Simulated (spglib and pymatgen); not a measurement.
## PbS: a form to analyse

Input:

```cif
data_Pb2S2
_chemical_formula_sum 'Pb2 S2'
_space_group_name_H-M_alt 'P 1'
_space_group_IT_number 1
_cell_length_a 4.22011
_cell_length_b 4.22011
_cell_length_c 22.30559
_cell_angle_alpha 93.812
_cell_angle_beta 93.812
_cell_angle_gamma 90.048
loop_
_space_group_symop_operation_xyz
  'x, y, z'
loop_
_atom_site_label
_atom_site_type_symbol
_atom_site_fract_x
_atom_site_fract_y
_atom_site_fract_z
_atom_site_occupancy
Pb1 Pb 0.73256 0.72212 0.93570 1
Pb2 Pb 0.27788 0.26744 0.06430 1
S1 S 0.24595 0.21579 0.94437 1
S2 S 0.78421 0.75405 0.05563 1
```

Determine the space group and list the independent atoms.

Monoclinic, point group 2, Pearson symbol mS8; the primitive cell holds 4 atoms. Sites, in one of the equivalent choices of origin:

Space group C2 (No. 5); a = 5.9657 Å, b = 5.9706 Å, c = 22.3056 Å, α = 90.00°, β = 95.40°, γ = 90.00°

```
atom  site  symmetry       x       y       z
----  ----  --------  ------  ------  ------
Pb      4c         1  0.2727  0.9948  0.0643
S       4c         1  0.2691  0.4849  0.0556
```

The structure is the DFT-relaxed one (GGA, GGA+U or r2SCAN) of Materials Project entry mp-561320. Worked out with spglib and pymatgen to 0.01 Å.
